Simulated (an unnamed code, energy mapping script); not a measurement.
# RbGdO2: exchange couplings from total energies

Wanted: the magnetic order of RbGdO2, its couplings and an estimate of its ordering temperature, by PBE+25 % on-site EXX.

Program: the unnamed code. Level of theory: PBE with 25 % exact exchange on Gd f, ortho-atomic projectors; plane waves, collinear spin, no spin–orbit coupling. Results are calculated unless marked as measured.

**1. Starting point**

Symmetry: R-3m, No. 166, trigonal system. Conventional cell: a = 3.548 Å, b = 3.548 Å, c = 19.580 Å, α = 90.00°, β = 90.00°, γ = 120.00°. Nearest to Rb lie 6 O at 3.02 Å. Nearest to Gd lie 6 O at 2.30 Å. Nearest to O lie 3 Gd at 2.30 Å and 3 Rb at 3.02 Å. Farther neighbours and most contacts between anions are not listed.

Exact exchange inside the open shell alone is meant to stand in for a hybrid functional at about the cost of a +U run; the other states stay uncorrected.

**2. Run 1 (parallel; cell A, 8 atoms)**

Each cell gets its own parallel run on the same mesh, so that most of the mesh error cancels in the differences.

input.yaml

```yaml
crystal:
  lattice:
    - [-3.548, 0.0, 0.0]
    - [0.0, 6.145316266, 0.0]
    - [1.774, -1.024219378, -6.526666667]
  atoms:
    - { symbol: Rb, position: [0.0, 0.0, 0.0] }
    - { symbol: Rb, position: [0.5, 0.5, 0.0] }
    - { symbol: Gd, position: [0.25, 0.75, 0.5], spin: 7.0 }
    - { symbol: Gd, position: [0.75, 0.25, 0.5], spin: 7.0 }
    - { symbol: O, position: [0.67, 0.89, 0.34] }
    - { symbol: O, position: [0.17, 0.39, 0.34] }
    - { symbol: O, position: [0.83, 0.61, 0.66] }
    - { symbol: O, position: [0.33, 0.11, 0.66] }
magnetization:
  spin_polarized: true
kpoints:
  mp_grid: { grid: [6, 3, 6] }
hamiltonian:
  xc: pbe
  hubbard:
    sites: [{ species: Gd, l: f, exx: { coeff: 0.25 } }]
    projectors: ortho-atomic
scf:
  occupations: { method: fermi_dirac, width: 0.05 }
output:
  eigenvalues: true
```

The run is started by

```bash
$ dft run input.yaml --threads 4 --pin off --max-ram 8192MiB --backend cpu --events-out ev --progress --plain --runs-dir out
```

Numbers of over 12 decimals in the logs are rounded to 6 here.

The log of the run:

```text
Engine: dft, aarch64-unknown-linux-gnu
Pseudopotentials: kind: paw
Pseudopotential: Rb, paw, valence charge 9, recommended cutoff 420 eV (normal), Rb.paw
Pseudopotential: Gd, paw, valence charge 18, recommended cutoff 420 eV (normal), Gd.paw
Pseudopotential: O, paw, valence charge 6, recommended cutoff 420 eV (normal), O.paw
Functional definition: PBE
  parameter kappa = 0.804
  parameter beta = 0.066725
  exchange = pbe_x(kappa = kappa, mu = beta*pi^2/3)
  correlation = pbe_c(beta = beta)
Crystal: 8 atoms, lattice volume = 142.305 Å³
Basis set: ecut = 420 eV, 2783 PW (Γ)
Bands: 56, of which v1, the nominal top of the filled ones, is band 39 counted from 1 (38 counted from 0)
Symmetry: 8 space group operations
Space group: R-3m (ITA 166), of the structure as read, at distance tolerance 5.2e-5 Å
Magnetic group: BNS 166.97 (UNI 1327), of the structure as read, at distance tolerance 5.2e-5 Å
k-points: 34 of 108
Non-local potential: Rb, projectors of the file, l = 0: 3, l = 1: 2, l = 2: 2
Non-local potential: Gd, projectors of the file, l = 0: 3, l = 1: 2, l = 2: 2, l = 3: 3
Non-local potential: O, projectors of the file, l = 0: 2, l = 1: 2, l = 2: 1
PAW form: soft (Blöchl's): semilocal exchange-correlation on the pseudo side does not see the compensation charge
PAW one-centre angular grid: Rb, 110 points (default); XC on 64 Gauss nodes
PAW one-centre angular grid: Gd, 590 points (default); XC on 64 Gauss nodes
PAW one-centre angular grid: O, 110 points (default); XC on 64 Gauss nodes
Initial density: superposition of atomic densities (chi_scale 0.1, normalization cell, long waves kept (reshape's long-wave potential 0.18 eV rms))
Starting moments: Σ|m| = 14 μB on 2 of 8 sites
Initial wavefunctions: pseudopotential atomic-orbital guess
Functional: x = pbe(κ = 0.804, μ = 0.219515), c = pbe(β = 0.066725)
SCF iter   1: F=—  HF=-27446.827410 eV  |F-HF|=—  |Δ(HF+E_count)|=         —  Δρ=1.89e-1 (↑1.80e-1 ↓1.89e-1)  dr2=4.46e0  dr2_m=4.31e1  M=14.000 μB ∫|m|=14.713 μB  β_m=1.00  ethr=3.10e-3  ⟨swp⟩=7.9  Hψ=16406  notcnv=0  defer=10
preconditioner: auto → Resta (q_TF=auto, 2.468 Å⁻¹)  ε∞=5.2  [insulator: Δε(μ)=1.861 eV  Ē_g=12.777 eV  σ=0.050 eV  W_gap=1.00  n_scr=40 (ndim 8)  ℏωp=26.0 eV  f_vac=0.000  D(μ)=0.00/eV (n_scr^D=0)  ε∞_Penn≈5.2]
spin=Collinear: Resta preconditioning applied to the charge; magnetization (m = ρ↑ − ρ↓) channel mixes plain (no charge-response kernel on spin).
SCF iter   2: F=—  HF=-27439.057165 eV  |F-HF|=—  |Δ(HF+E_count)|=    7.77e0  Δρ=2.49e-2 (↑1.91e-2 ↓2.49e-2)  dr2=9.72e-1  dr2_m=2.97e-1  M=14.000 μB ∫|m|=14.362 μB  β_m=1.00  ethr=3.10e-3  ⟨swp⟩=3.0  Hψ=9399  notcnv=0  defer=348
SCF iter   3: F=—  HF=-27445.485682 eV  |F-HF|=—  |Δ(HF+E_count)|=    6.43e0  Δρ=1.01e-2 (↑1.01e-2 ↓7.95e-3)  dr2=3.95e-1  dr2_m=6.41e-3  M=14.000 μB ∫|m|=14.246 μB  β_m=1.00  ethr=1.25e-3  ⟨swp⟩=2.9  Hψ=6822  notcnv=0  defer=346
SCF iter   4: F=—  HF=-27449.610532 eV  |F-HF|=—  |Δ(HF+E_count)|=    4.12e0  Δρ=3.45e-3 (↑3.45e-3 ↓2.46e-3)  dr2=3.59e-2  dr2_m=3.39e-3  M=14.000 μB ∫|m|=14.231 μB  β_m=0.30  ethr=5.06e-4  ⟨swp⟩=3.6  Hψ=9446  notcnv=0  defer=347
SCF iter   5: F=—  HF=-27451.405440 eV  |F-HF|=—  |Δ(HF+E_count)|=    1.79e0  Δρ=2.71e-3 (↑2.71e-3 ↓2.46e-3)  dr2=1.37e-2  dr2_m=3.92e-3  M=14.000 μB ∫|m|=14.223 μB  β_m=0.30  ethr=4.60e-5  ⟨swp⟩=2.7  Hψ=7813  notcnv=0  defer=344
Mixer restart at iter 5: flushing history
spin-set hold released at iteration 5 (site moments contracting): the magnetisation degrees of freedom join the quasi-Newton model from the next iteration; the mixer history was flushed
SCF iter   6: F=—  HF=-27452.243041 eV  |F-HF|=—  |Δ(HF+E_count)|=   8.38e-1  Δρ=2.38e-3 (↑2.24e-3 ↓2.38e-3)  dr2=8.08e-3  dr2_m=4.11e-3  M=14.000 μB ∫|m|=14.216 μB  β_m=0.65  ethr=1.75e-5  ⟨swp⟩=2.5  Hψ=7052  notcnv=0  defer=346
SCF iter   7: F=—  HF=-27453.068883 eV  |F-HF|=—  |Δ(HF+E_count)|=   8.26e-1  Δρ=1.59e-3 (↑1.59e-3 ↓6.33e-4)  dr2=1.66e-3  dr2_m=1.47e-3  M=14.000 μB ∫|m|=14.203 μB  β_m=0.64  ethr=1.04e-5  ⟨swp⟩=3.4  Hψ=7884  notcnv=0  defer=348
SCF iter   8: F=—  HF=-27453.068777 eV  |F-HF|=—  |Δ(HF+E_count)|=   1.07e-4  Δρ=5.23e-4 (↑3.24e-4 ↓5.23e-4)  dr2=3.81e-4  dr2_m=1.53e-4  M=14.000 μB ∫|m|=14.202 μB  β_m=0.65  ethr=2.13e-6  ⟨swp⟩=2.5  Hψ=7135  notcnv=0  defer=353
SCF iter   9: F=—  HF=-27453.069128 eV  |F-HF|=—  |Δ(HF+E_count)|=   3.52e-4  Δρ=2.38e-4 (↑2.38e-4 ↓1.86e-4)  dr2=1.44e-4  dr2_m=3.58e-5  M=14.000 μB ∫|m|=14.203 μB  β_m=0.80  ethr=4.89e-7  ⟨swp⟩=2.1  Hψ=6153  notcnv=0  defer=348
SCF iter  10: F=—  HF=-27453.069317 eV  |F-HF|=—  |Δ(HF+E_count)|=   1.88e-4  Δρ=1.64e-4 (↑1.64e-4 ↓1.52e-4)  dr2=8.28e-5  dr2_m=4.39e-6  M=14.000 μB ∫|m|=14.203 μB  β_m=0.66  ethr=1.84e-7  ⟨swp⟩=2.1  Hψ=5651  notcnv=0  defer=345
SCF iter  11: F=—  HF=-27453.069330 eV  |F-HF|=—  |Δ(HF+E_count)|=   1.26e-5  Δρ=2.89e-5 (↑2.89e-5 ↓2.87e-5)  dr2=6.46e-6  dr2_m=1.17e-8  M=14.000 μB ∫|m|=14.203 μB  β_m=0.83  ethr=1.06e-7  ⟨swp⟩=2.0  Hψ=5560  notcnv=0  defer=345
SCF iter  12: F=—  HF=-27453.069342 eV  |F-HF|=—  |Δ(HF+E_count)|=   1.27e-5  Δρ=4.94e-6 (↑4.94e-6 ↓4.85e-6)  dr2=1.83e-7  dr2_m=6.07e-10  M=14.000 μB ∫|m|=14.203 μB  β_m=0.92  ethr=8.28e-9  ⟨swp⟩=2.0  Hψ=5738  notcnv=0  defer=345
SCF iter  13: F=-27453.069343 eV  HF=-27453.069343 eV  |F-HF|=6.88e-9  |Δ(HF+E_count)|=   3.57e-7  Δρ=8.79e-7 (↑8.48e-7 ↓8.79e-7)  dr2=5.22e-9  dr2_m=6.93e-11  M=14.000 μB ∫|m|=14.203 μB  ethr=1.28e-10  ⟨swp⟩=12.5  Hψ=17197  notcnv=0
SCF 1 converged in 13 iterations: F = -27453.069343 eV  dr2 = 5.22e-9
  greatest PAW one-centre occupation: 0.999 electrons in one spin orbital (limit 2), on the Gd atom at site 3 (counted from 0), in its partial waves of l = 0
SCF converged after 13 iterations
Magnetization: 14.0000 μB (46.0000 up, 32.0000 down)
Absolute magnetization: 14.2028 μB (∫|ρ↑−ρ↓|, with the PAW one-centre terms)
Spin contamination: 0.0158 ħ² per cell (⟨S²⟩ above its minimum at these occupations)
Per-site moments (μB) at R_I (Å): [(0.00264557, 1.245747), (0.00264557, 1.245747), (6.838840, 0.948445), (6.838840, 0.948445), (-0.022459, 0.948445), (-0.022459, 0.948445), (-0.022459, 0.948445), (-0.022459, 0.948445)]
Free energy (F): -27453.069343 eV
Harris-Foulkes:  -27453.069343 eV  (|F-HF|=6.88e-9)
Internal energy: -27453.069343 eV  (E = F + TS)
E sigma→0 (E₀):  -27453.069343 eV
Fermi energy:    10.718445 eV
--- Per-component energies (eV) ---
  E_band       = -98.823358
  E_kinetic    = 1907.906117
  E_local      = -7889.210948  (includes V_loc(G=0)·N_el)
  E_nonlocal   = 1108.901910
  E_hartree    = 3185.945619
  E_xc         = -1034.076077
  E_vxc        = -1170.919860  (∫ρ·V_xc dr)
  E_hubbard    = 26.381851  (on-site DFT+U / exact-exchange correction)
  E_vhub       = -8.553892  (the Hubbard potential's part of the band-sum identity)
  E_paw        = -18762.809588  (= ΣΔE_a)
  E_vpaw       = -418.846747  (= ΣTr[D̂ρ^β])
  E_aug_tail   = 0.009748  (compensation charges beyond the density's cutoff)
  E_ewald      = -5996.117973
  E_smearing   = -0.000000  (= −TS)
  E_closure    = -0.000000  (closes the sum)
  Σ components = -27453.069343   (vs F -27453.069343, Δ=0.00e0)
--- On-site exact exchange (per corrected site; eV) ---
  site 2 (l=f): alpha=0.2500 dc=exchange radial=all-electron (raw norm 1.0000)  F^k = [28.8515, 13.3966, 8.3459, 5.9879]  J_bar=1.0809  alpha(F0-J_bar)=6.9426
           E_x^HF=-123.361115  E_dc=-176.124818  alpha(E_x^HF-E_dc)=13.190926
  site 3 (l=f): alpha=0.2500 dc=exchange radial=all-electron (raw norm 1.0000)  F^k = [28.8515, 13.3966, 8.3459, 5.9879]  J_bar=1.0809  alpha(F0-J_bar)=6.9426
           E_x^HF=-123.361115  E_dc=-176.124818  alpha(E_x^HF-E_dc)=13.190926
--- Band table (eV; the first three rows and the last of 68) ---
  k-point 0 ↑: bands = [... 35 lower, 6.7617, 6.7652, 6.8654, 7.2897, 7.8862, 8.0088, 8.7190, 8.8185, ... 13 higher]
  k-point 1 ↑: bands = [... 35 lower, 6.7618, 6.7673, 6.8654, 7.2666, 7.7898, 8.0875, 8.8121, 8.8415, ... 13 higher]
  k-point 2 ↑: bands = [... 35 lower, 6.7621, 6.7700, 6.8654, 7.2222, 7.6676, 8.1757, 8.5960, 8.8860, ... 13 higher]
  k-point 33 ↓: bands = [... 35 lower, 14.5108, 14.5441, 14.5578, 14.6172, 14.6413, 14.7493, 14.7542, 14.7834, ... 13 higher]
Occupation matrices written to <dir>
```

The job ended after 16 s (4 threads of Arm Neoverse V1, shared host; peak memory 0.86 GiB).

Spin moment in the sphere by atom:

```csv
atom,spin moment in the sphere (μB)
Rb1,0.00
Rb2,0.00
Gd3,6.84
Gd4,6.84
O5,-0.02
O6,-0.02
O7,-0.02
O8,-0.02
```

The run ends ferromagnetic.

**3. Run 2 (compensated +−; cell A, 8 atoms)**

This order reverses 4 of the 6 neighbours at 3.55 Å, counted for an average magnetic atom.

Edit input.yaml of step 2 so:

```diff
@@ -9,3 +9,3 @@
     - { symbol: Gd, position: [0.25, 0.75, 0.5], spin: 7.0 }
-    - { symbol: Gd, position: [0.75, 0.25, 0.5], spin: 7.0 }
+    - { symbol: Gd, position: [0.75, 0.25, 0.5], spin: -7.0 }
     - { symbol: O, position: [0.67, 0.89, 0.34] }
```

The log of the run:

```text
[...]
Crystal: 8 atoms, lattice volume = 142.305 Å³
Basis set: ecut = 420 eV, 2783 PW (Γ)
Bands: 56, of which v1, the nominal top of the filled ones, is band 39 counted from 1 (38 counted from 0)
Symmetry: 4 space group operations
[...]
k-points: 34 of 108
[...]
Starting moments: Σ|m| = 14 μB on 2 of 8 sites
Starting magnetic order: antiferromagnet; a translation exchanges its spin sublattices: spin-degenerate at every k-point
[...]
SCF iter   1: F=—  HF=-27447.072534 eV  |F-HF|=—  |Δ(HF+E_count)|=         —  Δρ=1.85e-1 (↑1.85e-1 ↓1.85e-1)  dr2=4.52e0  dr2_m=4.31e1  M=0.000 μB ∫|m|=14.542 μB  β_m=1.00  ethr=3.10e-3  ⟨swp⟩=7.6  Hψ=16515  notcnv=0  defer=28
[...]
SCF iter  13: F=-27453.074436 eV  HF=-27453.074436 eV  |F-HF|=7.16e-9  |Δ(HF+E_count)|=   3.36e-7  Δρ=8.72e-7 (↑8.72e-7 ↓8.70e-7)  dr2=5.36e-9  dr2_m=7.55e-11  M=0.000 μB ∫|m|=14.133 μB  ethr=1.28e-10  ⟨swp⟩=12.9  Hψ=19953  notcnv=0
SCF 1 converged in 13 iterations: F = -27453.074436 eV  dr2 = 5.36e-9
[...]
SCF converged after 13 iterations
Magnetization: 0.0000 μB (39.0000 up, 39.0000 down)
Absolute magnetization: 14.1346 μB (∫|ρ↑−ρ↓|, with the PAW one-centre terms)
[...]
Per-site moments (μB) at R_I (Å): [(-2.2960308306118706e-10, 1.245747), (-2.2960362514872866e-10, 1.245747), (6.838498, 0.948445), (-6.838498, 0.948445), (-0.00765864, 0.948445), (0.00765865, 0.948445), (-0.00765864, 0.948445), (0.00765865, 0.948445)]
Free energy (F): -27453.074436 eV
[...]
Internal energy: -27453.074436 eV  (E = F + TS)
E sigma→0 (E₀):  -27453.074436 eV
Fermi energy:    10.643359 eV
[...]
--- On-site exact exchange (per corrected site; eV) ---
[...]
E_x^HF=-123.364075  E_dc=-176.137427  alpha(E_x^HF-E_dc)=13.193338
[...]
E_x^HF=-123.364075  E_dc=-176.137427  alpha(E_x^HF-E_dc)=13.193338
--- Band table (eV; the first three rows and the last of 68) ---
  k-point 0 ↑: bands = [... 35 lower, 8.6267, 8.8529, 9.0654, 9.0992, 12.0540, 13.0851, 13.9457, 14.2486, ... 13 higher]
  k-point 1 ↑: bands = [... 35 lower, 8.6462, 8.7924, 9.0532, 9.0897, 12.1996, 12.7480, 14.1333, 14.4538, ... 13 higher]
  k-point 2 ↑: bands = [... 35 lower, 8.6815, 8.8340, 9.0323, 9.0725, 12.3586, 12.4635, 14.2763, 14.5367, ... 13 higher]
  k-point 33 ↓: bands = [... 35 lower, 8.5208, 8.6267, 8.6580, 8.8207, 12.6188, 12.8227, 14.4940, 14.5499, ... 13 higher]
Occupation matrices written to <dir>
```

Run time: 17 s. Hardware: 4 threads; peak memory 0.88 GiB.

Spin moment in the sphere by atom:

```csv
atom,spin moment in the sphere (μB)
Rb1,0.00
Rb2,0.00
Gd3,6.84
Gd4,-6.84
O5,-0.01
O6,0.01
O7,-0.01
O8,0.01
```

The run ends antiferromagnetic, 2.55 meV a magnetic atom below the parallel order of its cell.

**4. From energies to couplings**

Each energy difference is a sum of couplings weighted by the pairs that the order reverses. A few near shells are fitted to the differences by least squares. Energies are those extrapolated to zero occupation width, not the free energies F.

The orders side by side; each is measured from the parallel order in the same cell and on the same mesh:

```
         order  atoms  energy (meV a magnetic atom)  moments (μB)  moments kept as typed  opposed neighbours at 3.55 Å
      parallel      8                          0.00          6.84                    yes                             0
compensated +−      8                         -2.55          6.84                    yes                             4
```

Couplings from the energies, with E = −Σ J e·e over ordered pairs:

```csv
pair,distance (Å),neighbours,J (meV)
Gd–Gd,3.55,6,-0.318
```

These orders cannot tell some unfitted shells from fitted ones: the value at 3.55 Å holds J(3.55) + J(6.15); other unfitted shells add to the values wholly or in part. No temperature is drawn.

Limits of this fit: one energy difference fixes this value, which holds the part of every shell that the order reverses.

**5. Comparison**

The first set of orders, under PBE+U (6 eV), took 2 min of CPU time summed over its finished orders (seed run apart), these 2 min.

| quantity | this set | first set |
| --- | --- | --- |
| J at 3.55 Å, meV | -0.318 | -0.267 |

The coupling that led in the first set goes from -0.267 to -0.318 meV.

**6. Outcome**

| Property | Result |
| --- | --- |
| lowest order tried | compensated +− |
| largest fitted value (a combination of shells), Gd–Gd at 3.55 Å | -0.318 meV |

**Reading.** Of the orders tried, RbGdO2 prefers the order “compensated +−” under PBE+25 % on-site EXX, with 4 of 6 neighbours at 3.55 Å opposed. How the layers stack magnetically is not fixed by these couplings. Orders that were not tried, spirals among them, may lie lower. The coupling at 3.55 Å is 1.2 times that of the first set, at 1.0 times the CPU time. The largest fitted value is -0.32 meV, at 3.55 Å. It is a combination of shells that these orders cannot split, so neither its size nor its sign can be laid on that pair alone. The orders also reverse pairs at 6.15 and 6.84 Å, which are not fitted, so the fitted values hold their part too. No fitted order reverses the pairs at 7.10 Å, so their coupling is unknown and is set to zero in the model. 1 energy difference fixes 1 coupling with none to spare, so the fit tests nothing. Moments change by under 0.1 % against the parallel run of the same cell, so their size stays put. With a near shell that the orders cannot separate, no temperature is given.

[Logs and program files are shortened in this print: banners, set-up blocks, solver, clock and traceback lines can be left out without a mark of their own.]

[Logs are printed without paths, hosts, clocks, repeated set-up lines and the standing remarks that a program may print on its own settings, such as how far it seeks lower states.]

[Hosts, paths, dates, database ids (printed as entryN), source tags and the programs' standing remarks are cut or masked in the printed files.]

[Where a cell is said to come from a database of computed structures, the database is the Materials Project.]
